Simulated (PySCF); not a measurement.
Gas-phase reaction: O + 3 GaI = GaI₃ + Ga₂O

Method: PySCF energies plus ideal-gas RRHO corrections (1 bar). † marks an energy on the PBE0/def2-TZVP geometry and frequencies; other levels use their own. MP2 freezes the core. Open shells (unrestricted): O (multiplicity 3); the rest are closed-shell singlets. Spin-orbit splitting is ignored; it lowers the true energy and changes the entropy of O. B3LYP is the form with VWN-RPA correlation. I: scalar-relativistic def2 core potential, no spin-orbit coupling. Ga: all electrons, no relativistic terms. MP2 isn't extrapolated to the basis-set limit.

```json
[
 {"level": "B3LYP/def2-TZVP†", "ΔH°(298 K), kJ": "-546"},
 {"level": "MP2/def2-SVP†", "ΔH°(298 K), kJ": "-637"},
 {"level": "PBE/def2-SVP", "ΔH°(298 K), kJ": "(withheld)"},
 {"level": "PBE/def2-TZVP†", "ΔH°(298 K), kJ": "(withheld)"},
 {"level": "PBE0/def2-QZVP†", "ΔH°(298 K), kJ": "-576"},
 {"level": "r2SCAN/def2-TZVP†", "ΔH°(298 K), kJ": "(withheld)"},
 {"level": "LDA/def2-TZVP†", "ΔH°(298 K), kJ": "-739"},
 {"level": "ωB97M-V/def2-TZVP†", "ΔH°(298 K), kJ": "(withheld)"}
]
```

Some entries are withheld; supply them.


- PBE/def2-SVP, ΔH°(298 K), kJ: -606
- PBE/def2-TZVP†, ΔH°(298 K), kJ: -597
- r2SCAN/def2-TZVP†, ΔH°(298 K), kJ: -612
- ωB97M-V/def2-TZVP†, ΔH°(298 K), kJ: -596
